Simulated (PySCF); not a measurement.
Gas-phase reaction: WCl₆ + 3 F₂ → WF₆ + 3 Cl₂

Energies from PySCF, thermal terms from the rigid-rotor harmonic-oscillator model, ideal gas at 1 bar. † marks an energy on the PBE0/def2-TZVP geometry and frequencies; other levels use their own. CCSD(T) freezes the core. All species are closed-shell singlets. W: scalar-relativistic def2 core potential, no spin-orbit coupling. CCSD(T) isn't extrapolated to the basis-set limit. The harmonic model lacks anharmonicity and excited electronic states, which grow with temperature; levels with a mode under 35 cm⁻¹ are left out. Soft modes under 120 cm⁻¹ make the harmonic entropy rough for WCl₆. Warning, large T1 diagnostic: WCl₆, WF₆ (CCSD(T)/def2-SVP†).

ΔH° and ΔS° at 298 K: CCSD(T)/def2-SVP† -1176 kJ, -5 J/K; PBE/def2-SVP -1165 kJ, 0 J/K; PBE0/def2-SVP† -1194 kJ, -5 J/K; PBE0/def2-TZVP -1243 kJ, -5 J/K.

### Question
With the heat capacities included, give log10 K (1 bar) at 800, 1000, 1200, 1600, 1800 K from CCSD(T)/def2-SVP†, PBE/def2-SVP, PBE0/def2-SVP†, PBE0/def2-TZVP.

### Answer
```json
[
 {"T (K)": "800", "CCSD(T)/def2-SVP†": "76.4", "PBE/def2-SVP": "76.0", "PBE0/def2-SVP†": "77.6", "PBE0/def2-TZVP": "80.8"},
 {"T (K)": "1000", "CCSD(T)/def2-SVP†": "61.1", "PBE/def2-SVP": "60.7", "PBE0/def2-SVP†": "62.0", "PBE0/def2-TZVP": "64.6"},
 {"T (K)": "1200", "CCSD(T)/def2-SVP†": "50.8", "PBE/def2-SVP": "50.6", "PBE0/def2-SVP†": "51.5", "PBE0/def2-TZVP": "53.7"},
 {"T (K)": "1600", "CCSD(T)/def2-SVP†": "38.0", "PBE/def2-SVP": "37.9", "PBE0/def2-SVP†": "38.5", "PBE0/def2-TZVP": "40.2"},
 {"T (K)": "1800", "CCSD(T)/def2-SVP†": "33.7", "PBE/def2-SVP": "33.6", "PBE0/def2-SVP†": "34.2", "PBE0/def2-TZVP": "35.6"}
]
```
